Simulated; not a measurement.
## Input and output of a self-consistent single point for NiPS (P2_13, 12 atoms in the cell) (unnamed code)

Method of the run: PBEsol, default PAW files made with PBE (plane waves; the unnamed code).

This input was run:

Input for the unnamed code:
```yaml
crystal:
  lattice:
    - [5.311962, 0.000000, 0.000000]
    - [0.000000, 5.311962, 0.000000]
    - [0.000000, 0.000000, 5.311962]
  atoms:
    - { symbol: Ni, position_ang: [5.184475, 5.184475, 5.184475], spin: 2.0 }
    - { symbol: Ni, position_ang: [2.783468, 0.127487, 2.528494], spin: 2.0 }
    - { symbol: Ni, position_ang: [0.127487, 2.528494, 2.783468], spin: 2.0 }
    - { symbol: Ni, position_ang: [2.528494, 2.783468, 0.127487], spin: 2.0 }
    - { symbol: P, position_ang: [3.319976, 3.319976, 3.319976] }
    - { symbol: P, position_ang: [4.647967, 1.991986, 0.663995] }
    - { symbol: P, position_ang: [1.991986, 0.663995, 4.647967] }
    - { symbol: P, position_ang: [0.663995, 4.647967, 1.991986] }
    - { symbol: S, position_ang: [2.071665, 2.071665, 2.071665] }
    - { symbol: S, position_ang: [0.584316, 3.240297, 4.727646] }
    - { symbol: S, position_ang: [3.240297, 4.727646, 0.584316] }
    - { symbol: S, position_ang: [4.727646, 0.584316, 3.240297] }
kpoints:
  mp_grid: { grid: [5, 5, 5] }
hamiltonian:
  xc: pbesol
  pseudopotentials: { kind: paw }
magnetization:
  spin_polarized: true
scf:
  occupations: { method: cold, width: 0.272 eV }
output:
  forces: true
  eigenvalues: true
  stress: true
```

Log, with long lists cut:

```
WARN basis.ecutwfc = 420 eV, the default
WARN dft: RAYON_NUM_THREADS=1 ignored (pool sized by the plan → 1); use --threads N
Pseudopotentials: kind: paw
Pseudopotential: Ni, paw, valence charge 18
Pseudopotential: P, paw, valence charge 5
Pseudopotential: S, paw, valence charge 6
Crystal: 12 atoms, lattice volume = 149.887 Å³
Basis set: ecut = 420 eV, 2945 PW (Γ), exchange–correlation on 72×72×72 points (8 copies of the dense FFT grid, shifted against one another)
Bands: 75, of which v1, the nominal top of the filled ones, is band 58 counted from 1 (57 counted from 0)
Symmetry: 12 space group operations
Space group: P213 (ITA 198), of the structure as read, at distance tolerance 5.3e-5 Å
Magnetic group: BNS 198.9 (UNI 1511), of the structure as read, at distance tolerance 5.3e-5 Å
k-points: 11 of 125 (time reversal used)
PAW frozen core: Ni, regenerated for the run's functional, and the local potential with it
PAW frozen core: P, regenerated for the run's functional, and the local potential with it
PAW frozen core: S, regenerated for the run's functional, and the local potential with it
Initial density: superposition of atomic densities (chi_scale 0.1, normalization cell)
Starting moments: Σ|m| = 8 μB on 4 of 12 sites
Initial wavefunctions: pseudopotential atomic-orbital guess
Eigensolver: davidson
Functional: x = pbesol(κ = 0.804, μ = 0.12345679012345678), c = pbesol(β = 0.046)
SCF iter   1: F=—  HF=-29720.390042 eV  |F-HF|=—  |Δ(HF+E_count)|=         —  Δρ=1.43e-1 (↑1.43e-1 ↓9.33e-2)  dr2=4.40e0  dr2_m=1.79e1  M=1.774 μB ∫|m|=2.079 μB  β_m=0.30  ethr=3.10e-3  ⟨swp⟩=6.6  Hψ=6826  notcnv=0
Mixer restart at iter 1: flushing history
all-band conjugate gradients solve this SCF's bands
preconditioner: auto → Kerker (q_TF=auto, 2.614 Å⁻¹)
spin=Collinear: Kerker preconditioning applied to the charge; magnetization (m = ρ↑ − ρ↓) channel mixes plain (no charge-response kernel on spin).
SCF iter   2: F=—  HF=-29718.416045 eV  |F-HF|=—  |Δ(HF+E_count)|=    1.97e0  Δρ=1.12e-1 (↑8.30e-2 ↓1.12e-1)  dr2=2.99e0  dr2_m=1.26e1  M=1.031 μB ∫|m|=1.305 μB  β_m=0.65  ethr=3.10e-3  ⟨swp⟩=2.0  Hψ=2581  notcnv=0  defer=143
   [... lines left out ...]
SCF iter  14: F=—  HF=-29723.573112 eV  |F-HF|=—  |Δ(HF+E_count)|=   2.89e-8  S|Δr|=    0.00e0  Δρ=8.75e-6 (↑8.75e-6 ↓6.42e-6)  dr2=2.51e-7  dr2_m=2.05e-9  M=-0.000 μB ∫|m|=0.000 μB  β_m=0.94  ethr=3.84e-10  ⟨swp⟩=2.0  Hψ=2014  notcnv=0  defer=154
SCF iter  15: F=—  HF=-29723.573112 eV  |F-HF|=—  |Δ(HF+E_count)|=   1.93e-8  S|Δr|=    0.00e0  Δρ=2.72e-6 (↑2.72e-6 ↓1.55e-6)  dr2=1.71e-8  dr2_m=6.00e-10  M=-0.000 μB ∫|m|=0.000 μB  β_m=0.77  ethr=8.62e-11  ⟨swp⟩=9.9  Hψ=6823  notcnv=0
SCF iter  16: F=—  HF=-29723.573112 eV  |F-HF|=—  |Δ(HF+E_count)|=   3.95e-9  S|Δr|=    0.00e0  Δρ=6.41e-7 (↑2.99e-7 ↓6.41e-7)  dr2=7.97e-10  dr2_m=1.88e-10  M=-0.000 μB ∫|m|=0.000 μB  β_m=0.88  ethr=1.47e-11  ⟨swp⟩=3.0  Hψ=4310  notcnv=0
SCF iter  17: F=-29723.573112 eV  HF=-29723.573112 eV  |F-HF|=4.73e-11  |Δ(HF+E_count)|=  2.11e-10  S|Δr|=    0.00e0  Δρ=2.65e-7 (↑2.65e-7 ↓1.10e-7)  dr2=4.88e-11  dr2_m=3.70e-11  M=-0.000 μB ∫|m|=0.000 μB  ethr=1.00e-12  ⟨swp⟩=2.0  Hψ=2938  notcnv=0
SCF 1 converged in 17 iterations: F = -29723.573112 eV  dr2 = 4.88e-11
WARN: the starting moments were not kept: the SCF closed with an absolute magnetisation of 1.5e-5 μB, where they sum to 8 μB in size (4 sites) …
Stability not checked (fill_not_monotonic)
SCF converged after 17 iterations
Magnetization: -0.0000 μB (58.0000 up, 58.0000 down)
Absolute magnetization: 0.0000 μB (∫|ρ↑−ρ↓|, with the PAW one-centre terms)
Spin contamination: 0.0000 ħ² per cell (⟨S²⟩ above its minimum at these occupations)
Per-site moments (μB) at R_I (Å): [(-2.576810632097885e-6, 0.8745763035025449), (-2.5768106320690112e-6, 0.8745763035025452), (-2.576810631852591e-6, 0.8745763035025452), (-2.5768106319361914e-6, 0.8745763035025452), (-1.1679400490871797e-7, [...]
Free energy (F): -29723.573112 eV
Harris-Foulkes:  -29723.573112 eV  (|F-HF|=4.73e-11)
Internal energy: -29723.572242 eV  (E = F + TS)
E sigma→0 (E₀):  -29723.572822 eV
Entropy (-TS):   -0.000870 eV (-0.072 meV/atom)
Fermi energy:    14.352701 eV
--- Per-component energies (eV) ---
  E_band       = -1216.811859
  E_kinetic    = 1875.859386
  E_local      = -18914.734612  (includes V_loc(G=0)·N_el)
  E_nonlocal   = 2783.728386
  E_hartree    = 8108.752879
  E_xc         = -985.548643
  E_vxc        = -1055.285923  (∫ρ·V_xc dr)
  E_paw        = -10922.086374  (= ΣΔE_a)
  E_vpaw       = -2123.885917  (= ΣTr[D̂ρ^β])
   [... lines left out ...]
--- Stress (GPa, compression-positive) ---
       15.667719      -0.000000       0.000000
       -0.000000      15.667719       0.000000
        0.000000       0.000000      15.667719
  P = ⅓ Tr σ = 15.6677 GPa (156.677 kbar)
  The stress holds the Pulay correction. Without it, at fixed plane waves, as pw.x and ABINIT print it: P = 15.6179 GPa
--- Band table (eV; the first three rows and the last of 22) ---
  k-point 0 ↑: bands = ["-89.8236", "-89.8236", "-89.8236", "-89.8236", "-50.4132", "-50.4132", "-50.4132", "-50.4123", "-50.4123", "-50.4120", "-50.4120", "-50.4120", "-50.3018", "-50.3018", "-50.3018", "-50.3017", "-3.1486", "-0.7944", "-0.7944", [...]
  k-point 1 ↑: bands = ["-89.8236", "-89.8236", "-89.8236", "-89.8236", "-50.4133", "-50.4132", "-50.4130", "-50.4123", "-50.4123", "-50.4121", "-50.4121", "-50.4120", "-50.3018", "-50.3018", "-50.3018", "-50.3017", "-2.9907", "-1.2093", "-0.7478", [...]
  k-point 2 ↑: bands = ["-89.8236", "-89.8236", "-89.8236", "-89.8235", "-50.4133", "-50.4133", "-50.4126", "-50.4124", "-50.4123", "-50.4122", "-50.4121", "-50.4120", "-50.3018", "-50.3018", "-50.3018", "-50.3017", "-2.5404", "-1.8826", "-0.6525", [...]
  k-point 10 ↓: bands = ["-89.8236", "-89.8236", "-89.8236", "-89.8236", "-50.4132", "-50.4132", "-50.4130", "-50.4129", "-50.4121", "-50.4120", "-50.4120", "-50.4119", "-50.3018", "-50.3018", "-50.3018", "-50.3018", "-1.6171", "-1.4018", "-1.1855", [...]
```

The run converged in 17 iterations.

The starting cell was generated: these elements placed on a structure prototype, without a prior relaxation; it need not be a known phase or ordering of this composition. Its lattice was rescaled by a random factor within 2.5 % of one. The starting moments vanished: the run ended non-magnetic, which need not be the lowest state. The program warned that a starting moment was not kept. With a pressure of about 16 GPa the cell is away from its equilibrium volume at this level. Forces in this geometry exceed 1 eV/Å. The unnamed code's pressure includes its estimate of the finite-basis (Pulay) stress.

Cost on one core of a shared machine: roughly 30 s.
